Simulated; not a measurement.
# Y in place of Zr at several sites of a frame of glassy nearly rigid 77ZrO2-23SiO2 (mol %) from 1800 K (90 atoms), part 3 of 4

At which site of a frame of glassy nearly rigid 77ZrO2-23SiO2 (mol %) from 1800 K (90 atoms) does Y in place of Zr cost least, and what about the site decides it?

Kohn-Sham DFT, PBE, PAW (set soft_2), plane waves.

The cell: 23 Zr, 7 Si and 60 O. The network of bonds at the start is that of the classical potential that made the cell. Sampling is at Γ alone, for a cell whose shortest periodic width is 11 Å.

So far. Step 2 (Single point at the start): The r.m.s. force at the start is 1.9 eV/Å. Step 3 (Relaxation): The relaxation converged after 13 steps, 18.0 eV below its start, with a largest force component of 0.031 eV/Å.

## Step 5: Y on a site of Zr, site Zr14

The site has 5 bonded neighbours (O5) at 2.08 Å on average, by cutoffs that count no bonds between two metal atoms or like ions. The change is made in the relaxed cell and the atoms are relaxed again, with spin allowed.

input.yaml reads:

```yaml
crystal:
  lattice:
    - [10.716, 0.0, 0.0]
    - [0.0, 10.716, 0.0]
    - [0.0, 0.0, 10.716]
  atoms:
    [... atom lines 1 to 10 left out ...]
    - { symbol: Zr, position: [0.71032, 0.94113, 0.8522] }
    - { symbol: Zr, position: [0.39782, 0.56369, 0.17186] }
    - { symbol: Zr, position: [0.43555, 0.00326, 0.11451] }
    - { symbol: "Y", position: [0.43263, 0.10753, 0.59161], spin: 0.6 }
    - { symbol: Zr, position: [0.82537, 0.16362, 0.67293] }
    - { symbol: Zr, position: [0.23069, 0.00023, 0.82155] }
    - { symbol: Zr, position: [0.85547, 0.73332, 0.37505] }
    [... atom lines 18 to 90 left out ...]
magnetization:
  spin_polarized: true
kpoints:
  mp_grid: { grid: [1, 1, 1] }
hamiltonian:
  xc: pbe
scf:
  occupations: { method: fermi_dirac, width: 0.025 }
  lower_state_search: "off"
output:
  forces: true
  eigenvalues: true
relax:
  f_tol: 0.05
  max_steps: 90
```

Run with:

```console
dft run input.yaml --threads 4 --pin off --max-ram 8192MiB --backend cpu --events-out ev --progress --plain --runs-dir out
```

Numbers of over 12 decimals in the logs are rounded to 6 here.

The program printed:

```text
[...]
Crystal: 90 atoms, lattice volume = 1230.547 Å³
Basis set: ecut = 420 eV, 23871 PW (Γ), exchange–correlation on 144×144×144 points (8 copies of the dense FFT grid, shifted against one another)
Bands: 424, of which v1, the nominal top of the filled ones, is band 332 counted from 1 (331 counted from 0)
Symmetry: 1 space group operations
[...]
k-points: 1
[...]
Starting moments: Σ|m| = 3.6 μB on 6 of 90 sites
[...]
SCF iter   1: F=—  HF=-134548.922668 eV  |F-HF|=—  |Δ(HF+E_count)|=         —  Δρ=3.81e-2 (↑3.28e-2 ↓3.81e-2)  dr2=1.20e2  dr2_m=1.35e0  M=0.989 μB ∫|m|=1.532 μB  β_m=0.30  ethr=3.10e-3  ⟨swp⟩=6.0  Hψ=3086  notcnv=0  defer=120
[...]
spin=Collinear: Resta preconditioning applied to the charge; magnetization (m = ρ↑ − ρ↓) channel mixes plain (no charge-response kernel on spin).
SCF iter   2: F=—  HF=-134532.475074 eV  |F-HF|=—  |Δ(HF+E_count)|=    1.64e1  Δρ=2.51e-2 (↑2.28e-2 ↓2.51e-2)  dr2=5.58e1  dr2_m=6.49e-1  M=0.997 μB ∫|m|=1.422 μB  β_m=0.30  ethr=3.10e-3  ⟨swp⟩=2.0  Hψ=1352  notcnv=0  defer=166
SCF iter   3: F=—  HF=-134520.482801 eV  |F-HF|=—  |Δ(HF+E_count)|=    1.20e1  Δρ=1.72e-2 (↑1.29e-2 ↓1.72e-2)  dr2=1.01e1  dr2_m=5.18e-1  M=0.999 μB ∫|m|=1.325 μB  β_m=0.30  ethr=3.10e-3  ⟨swp⟩=2.5  Hψ=1472  notcnv=0  defer=174
[...]
SCF iter   7: F=—  HF=-134519.272871 eV  |F-HF|=—  |Δ(HF+E_count)|=   1.01e-1  Δρ=3.90e-3 (↑2.47e-3 ↓3.90e-3)  dr2=3.71e-1  dr2_m=5.96e-2  M=0.982 μB ∫|m|=1.155 μB  β_m=0.30  ethr=8.64e-5  ⟨swp⟩=4.0  Hψ=1062  notcnv=0  defer=174
[...]
spin-set hold released at iteration 7 (site moments contracting): the magnetisation degrees of freedom join the quasi-Newton model from the next iteration; the mixer history was flushed
SCF iter   8: F=—  HF=-134519.298059 eV  |F-HF|=—  |Δ(HF+E_count)|=   2.52e-2  Δρ=4.50e-3 (↑1.72e-3 ↓4.50e-3)  dr2=4.18e-1  dr2_m=6.15e-2  M=0.739 μB ∫|m|=0.927 μB  β_m=0.26  ethr=5.60e-5  ⟨swp⟩=2.0  Hψ=1065  notcnv=0  defer=174
SCF iter   9: F=—  HF=-134519.293098 eV  |F-HF|=—  |Δ(HF+E_count)|=   4.96e-3  Δρ=2.06e-3 (↑1.57e-3 ↓2.06e-3)  dr2=1.07e-1  dr2_m=2.20e-2  M=0.944 μB ∫|m|=1.102 μB  β_m=0.11  ethr=5.60e-5  ⟨swp⟩=2.0  Hψ=1036  notcnv=0  defer=174
[...]
SCF iter  21: F=-134519.358753 eV  HF=-134519.358756 eV  |F-HF|=2.91e-6  |Δ(HF+E_count)|=   2.00e-7  Δρ=1.58e-5 (↑4.80e-6 ↓1.58e-5)  dr2=3.99e-6  dr2_m=9.26e-7  M=0.925 μB ∫|m|=1.064 μB  β_m=0.39  ethr=2.06e-9  ⟨swp⟩=2.0  Hψ=2379  notcnv=0
SCF iter  22: F=-134519.358756 eV  HF=-134519.358756 eV  |F-HF|=3.28e-7  |Δ(HF+E_count)|=   3.33e-7  Δρ=5.62e-6 (↑3.70e-6 ↓5.62e-6)  dr2=5.33e-7  dr2_m=1.61e-7  M=0.926 μB ∫|m|=1.065 μB  ethr=6.02e-10  ⟨swp⟩=1.5  Hψ=2077  notcnv=0
SCF 1 converged in 22 iterations: F = -134519.358756 eV  dr2 = 5.33e-7
[...]
relax step   1: F+E_penalty+E_count = -134519.35875581 eV  Δ(F+E_penalty+E_count) = +0.000e0 eV  max|allowed force component| = 3.534e0 eV/Å  Δτ_max = 0.0000 Å  (22 SCF iters, dr2 threshold 6.25e-5 eV, accepted)
[... from here on, the SCF cycles and remarks between the steps are left out ...]
relax step   2: F+E_penalty+E_count = -134520.36491643 eV  Δ(F+E_penalty+E_count) = -1.006e0 eV  max|allowed force component| = 8.465e-1 eV/Å  Δτ_max = 0.1987 Å  (14 SCF iters, dr2 threshold 1.00e-4 eV, accepted)
relax step   3: F+E_penalty+E_count = -134520.59629912 eV  Δ(F+E_penalty+E_count) = -2.314e-1 eV  max|allowed force component| = 4.874e-1 eV/Å  Δτ_max = 0.1006 Å  (12 SCF iters, dr2 threshold 4.48e-5 eV, accepted)
relax step   4: F+E_penalty+E_count = -134520.71760322 eV  Δ(F+E_penalty+E_count) = -1.213e-1 eV  max|allowed force component| = 3.892e-1 eV/Å  Δτ_max = 0.0950 Å  (12 SCF iters, dr2 threshold 1.48e-5 eV, accepted)
relax step   5: F+E_penalty+E_count = -134520.83156009 eV  Δ(F+E_penalty+E_count) = -1.140e-1 eV  max|allowed force component| = 4.503e-1 eV/Å  Δτ_max = 0.1375 Å  (14 SCF iters, dr2 threshold 5.02e-5 eV, accepted)
relax step   6: F+E_penalty+E_count = -134520.95576430 eV  Δ(F+E_penalty+E_count) = -1.242e-1 eV  max|allowed force component| = 4.774e-1 eV/Å  Δτ_max = 0.1945 Å  (8 SCF iters, dr2 threshold 1.00e-4 eV, accepted)
relax step   7: F+E_penalty+E_count = -134521.02594046 eV  Δ(F+E_penalty+E_count) = -7.018e-2 eV  max|allowed force component| = 5.518e-1 eV/Å  Δτ_max = 0.1119 Å  (6 SCF iters, dr2 threshold 1.00e-4 eV, accepted)
relax step   8: F+E_penalty+E_count = -134521.06631742 eV  Δ(F+E_penalty+E_count) = -4.038e-2 eV  max|allowed force component| = 2.964e-1 eV/Å  Δτ_max = 0.0439 Å  (6 SCF iters, dr2 threshold 1.00e-4 eV, accepted)
relax step   9: F+E_penalty+E_count = -134521.09086531 eV  Δ(F+E_penalty+E_count) = -2.455e-2 eV  max|allowed force component| = 3.082e-1 eV/Å  Δτ_max = 0.1517 Å  (7 SCF iters, dr2 threshold 2.54e-5 eV, accepted)
relax step  10: F+E_penalty+E_count = -134521.11881338 eV  Δ(F+E_penalty+E_count) = -2.795e-2 eV  max|allowed force component| = 1.643e-1 eV/Å  Δτ_max = 0.0580 Å  (6 SCF iters, dr2 threshold 2.74e-5 eV, accepted)
relax step  11: F+E_penalty+E_count = -134521.17174464 eV  Δ(F+E_penalty+E_count) = -5.293e-2 eV  max|allowed force component| = 3.669e-1 eV/Å  Δτ_max = 0.2000 Å  (8 SCF iters, dr2 threshold 7.67e-6 eV, accepted)
relax step  12: F+E_penalty+E_count = -134521.17160699 eV  Δ(F+E_penalty+E_count) = +1.377e-4 eV  max|allowed force component| = 4.378e-1 eV/Å  Δτ_max = 0.1956 Å  (8 SCF iters, dr2 threshold 3.82e-5 eV, rejected (line search))
relax step  13: F+E_penalty+E_count = -134521.17174680 eV  Δ(F+E_penalty+E_count) = -2.158e-6 eV  max|allowed force component| = 3.670e-1 eV/Å  Δτ_max = 0.0000 Å  (12 SCF iters, accepted)
relax step  14: F+E_penalty+E_count = -134521.17155021 eV  Δ(F+E_penalty+E_count) = +1.966e-4 eV  max|allowed force component| = 4.386e-1 eV/Å  Δτ_max = 0.1956 Å  (7 SCF iters, dr2 threshold 1.00e-4 eV, rejected (line search))
relax step  15: F+E_penalty+E_count = -134521.22942090 eV  Δ(F+E_penalty+E_count) = -5.767e-2 eV  max|allowed force component| = 2.153e-1 eV/Å  Δτ_max = 0.0978 Å  (11 SCF iters, accepted)
relax step  16: F+E_penalty+E_count = -134521.25106600 eV  Δ(F+E_penalty+E_count) = -2.165e-2 eV  max|allowed force component| = 1.485e-1 eV/Å  Δτ_max = 0.0977 Å  (8 SCF iters, dr2 threshold 1.59e-5 eV, accepted)
relax step  17: F+E_penalty+E_count = -134521.26211333 eV  Δ(F+E_penalty+E_count) = -1.105e-2 eV  max|allowed force component| = 1.628e-1 eV/Å  Δτ_max = 0.1500 Å  (8 SCF iters, dr2 threshold 7.58e-6 eV, accepted)
relax step  18: F+E_penalty+E_count = -134521.27365252 eV  Δ(F+E_penalty+E_count) = -1.154e-2 eV  max|allowed force component| = 1.031e-1 eV/Å  Δτ_max = 0.0322 Å  (6 SCF iters, dr2 threshold 1.26e-5 eV, accepted)
relax step  19: F+E_penalty+E_count = -134521.26175346 eV  Δ(F+E_penalty+E_count) = +1.190e-2 eV  max|allowed force component| = 2.442e-1 eV/Å  Δτ_max = 0.0494 Å  (8 SCF iters, dr2 threshold 4.27e-6 eV, rejected (line search))
relax step  20: F+E_penalty+E_count = -134521.27707707 eV  Δ(F+E_penalty+E_count) = -3.425e-3 eV  max|allowed force component| = 7.417e-2 eV/Å  Δτ_max = 0.0176 Å  (9 SCF iters, accepted)
relax step  21: F+E_penalty+E_count = -134521.27938712 eV  Δ(F+E_penalty+E_count) = -2.310e-3 eV  max|allowed force component| = 3.526e-2 eV/Å  Δτ_max = 0.0195 Å  (8 SCF iters, accepted)
SCF converged after 8 iterations
Magnetization: 0.9998 μB (331.9999 up, 331.0001 down)
Absolute magnetization: 1.1502 μB (∫|ρ↑−ρ↓|, with the PAW one-centre terms)
[...]
Per-site moments (μB) at R_I (Å): [(0.000168991, 0.837444), (1.202149337576369e-5, 0.811110), (-5.755337235265e-5, 0.815734), (-0.000118875, 0.836388), (-4.346133807912109e-5, 0.808280), [...]
Free energy (F): -134521.279387 eV
[...]
Internal energy: -134521.279291 eV  (E = F + TS)
E sigma→0 (E₀):  -134521.279339 eV
Entropy (-TS):   -0.000096 eV (-0.001 meV/atom)
Fermi energy:    6.975537 eV
[...]
Σ components = -134521.279387   (vs F -134521.279387, Δ=0.00e0)
--- Forces (eV/Å), atoms counted from 1 ---
  atom   1  Zr    -0.00036055    -0.00550757    -0.00272891
  atom   2  Zr    -0.00381924    -0.00359194     0.02023642
  atom   3  Zr    -0.01223669     0.01081769     0.00694235
  atom   4  Zr    -0.03009736    -0.00698965    -0.00115381
[...]
atom  90  O     -0.00635578     0.01125113     0.00532753
  max |Σ_I F_I| component: 9.50e-5 eV/Å
--- Band table (eV) ---
[...]
--- Relaxed structure (21 steps of the walk, 18 accepted, 0 SCFs on fresh bases) ---
  F+E_penalty+E_count = -134521.27938712 eV   max|allowed force component| = 3.526e-2 eV/Å
  atoms:
    - { symbol: Zr, position: [0.185686, 0.830277, 0.317196] }
    - { symbol: Zr, position: [1.008181, 0.337341, 0.426300] }
    - { symbol: Zr, position: [0.325486, 0.652535, 0.613609] }
    - { symbol: Zr, position: [0.479522, 0.796893, 0.384541] }
[...]
- { symbol: O, position: [0.118543, 0.140888, 0.866022] }
```

The job ended after 6.7 min (4 threads of AMD EPYC 9R14 (Zen 4), shared host; peak memory 3 GiB).

The relaxation converged after 21 steps, 1.92 eV below its start, with a largest force component of 0.035 eV/Å.

Local excerpt of 15 atoms (numbers count through the whole input) about the Y atom, after relaxation; x, y, z are measured from there.

```tsv
atom	x	y	z	distance (Å)	bonds	moment (μB)
Y14	0.00	0.00	0.00	0.00	8	0.00
O84	0.10	-0.91	-1.97	2.17	3	0.01
O41	-0.20	2.20	0.56	2.28	3	0.04
O89	-1.06	0.26	2.08	2.35	3	0.52
O50	0.86	-1.91	1.15	2.39	4	0.01
O87	-2.47	0.25	-0.02	2.48	3	0.03
O69	2.29	0.34	-0.92	2.49	3	0.00
O35	1.80	0.74	1.79	2.64	4	0.00
O44	-0.85	2.04	-1.92	2.93	3	0.00
Si24	-0.45	3.16	-0.75	3.28	4	0.00
Zr18	0.14	2.01	2.72	3.38	6	0.00
O47	-1.86	-2.60	1.17	3.40	3	0.00
Zr23	2.16	-0.71	-2.66	3.50	6	0.00
Zr11	2.29	-1.21	2.48	3.58	6	0.00
Zr16	-2.96	-0.66	1.96	3.61	7	-0.01
```

The column of bonds counts only the pairs O-Zr within 2.93 Å, O-Si within 2.08 Å, O-Y within 3.00 Å; other neighbours, such as metal atoms beside each other in a compound, aren't counted, and periodic images can show an atom twice.

The largest move is 0.86 Å, by Y14.

## Step 6: Y on a site of Zr, site Zr6

The site has 8 bonded neighbours (O8) at 2.27 Å on average. 

Input and log are left out; they have the form of those shown for this kind of step.

Run time: 6.7 min. Hardware: 4 threads of AMD EPYC 9R14 (Zen 4), shared host; peak memory 3 GiB; 26 min of CPU time.

The relaxation converged after 18 steps, 1.11 eV below its start, with a largest force component of 0.040 eV/Å.

A closer look about the Y atom, after relaxation: 10 atoms, nearest first, numbered in the order of the input, with positions taken from that point.

```tsv
atom	x	y	z	distance (Å)	bonds	moment (μB)
Y6	0.00	0.00	0.00	0.00	8	0.00
O88	-1.10	-0.98	1.76	2.30	3	0.00
O50	-1.14	1.64	1.19	2.32	3	0.00
O43	-0.30	1.11	-2.03	2.33	4	0.00
O31	1.31	0.86	1.77	2.36	3	0.00
O60	0.87	-1.36	-1.73	2.36	3	0.00
O82	2.12	0.80	-0.80	2.40	3	0.00
O39	-2.35	-0.05	-0.61	2.43	3	0.00
O62	1.26	-1.85	1.32	2.60	3	0.00
Si27	0.00	-2.04	2.39	3.14	4	0.00
```

The column of bonds counts only the pairs O-Zr within 2.88 Å, O-Si within 2.08 Å, O-Y within 3.00 Å; other neighbours, such as metal atoms beside each other in a compound, aren't counted, and periodic images can show an atom twice.

The largest move is 0.30 Å, by O87.

## Step 7: Y on a site of Zr, site Zr23

The site has 6 bonded neighbours (O6) at 2.14 Å on average. 

Input and log are left out; they have the form of those shown for this kind of step.

It took 5.4 min on 4 threads of AMD EPYC 9R14 (Zen 4), shared host; peak memory 3 GiB.

The relaxation converged after 15 steps, 1.35 eV below its start, with a largest force component of 0.039 eV/Å.

Local excerpt of 12 atoms (numbers count through the whole input) about the Y atom, after relaxation; x, y, z are measured from there.

```tsv
atom	x	y	z	distance (Å)	bonds	moment (μB)
Y23	0.00	0.00	0.00	0.00	6	0.00
O75	0.32	1.21	-1.76	2.16	2	0.04
O48	1.78	-1.10	-0.60	2.18	2	0.01
O69	-0.30	1.20	1.97	2.32	3	0.00
O58	-1.16	-1.15	-1.67	2.34	4	0.00
O43	-0.28	-2.15	0.88	2.34	4	0.00
O84	-2.24	-0.31	0.84	2.41	3	0.00
Zr4	-2.33	-2.28	0.30	3.27	7	0.00
Si30	1.71	1.71	-2.33	3.36	4	0.00
Zr17	1.77	-2.93	-0.02	3.42	6	0.00
Zr14	-2.45	1.02	2.33	3.53	6	0.00
O77	2.76	1.96	-1.04	3.54	3	0.01
```

The column of bonds counts only the pairs O-Zr within 2.88 Å, O-Si within 2.08 Å, O-Y within 3.00 Å; other neighbours, such as metal atoms beside each other in a compound, aren't counted, and periodic images can show an atom twice.

The largest move is 0.72 Å, by O69.

(Part 3 of 4 ends here.)

[Logs are printed without paths, hosts, clocks, repeated set-up lines and the standing remarks that a program may print on its own settings, such as how far it seeks lower states.]

[Hosts, paths, dates, database ids (printed as entryN), source tags and the programs' standing remarks are cut or masked in the printed files.]
